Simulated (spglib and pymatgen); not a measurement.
Film: TmAsPd, Pnma (No. 62), a = 6.9762 Å, b = 4.0632 Å, c = 7.8669 Å, α = β = γ = 90.00°.

Substrate: InP, F-43m (No. 216), a = b = c = 5.9039 Å, α = β = γ = 90.00°; face (001).

Q: Find a small coincidence cell for low-index faces of TmAsPd on InP (001), and its misfit.

A: One answer among several that fit: lattice matching after Zur and McGill, cells up to 250 Å², about 3 % in length and 1 % in angle, strain as put on the film; geometry alone, chemistry at the interface ignored.

```csv
film face,film meshes,substrate meshes,area (Å²),side 1 (Å),side 2 (Å),angle (°),strain 1 (%),strain 2 (%)
(100),6,11,191.7,4.17,45.92,90.0,+2.7,-2.7
(010),none,–,–,–,–,–,–,–
(001),3,5,87.1,4.17,20.87,90.0,+2.7,-0.3
(110),none,–,–,–,–,–,–,–
```

InP: The structure is the DFT-relaxed one (GGA, GGA+U or r2SCAN) of Materials Project entry mp-20351.

Structure: Materials Project mp-1095625, relaxed with DFT. Worked out with spglib and pymatgen to 0.01 Å.
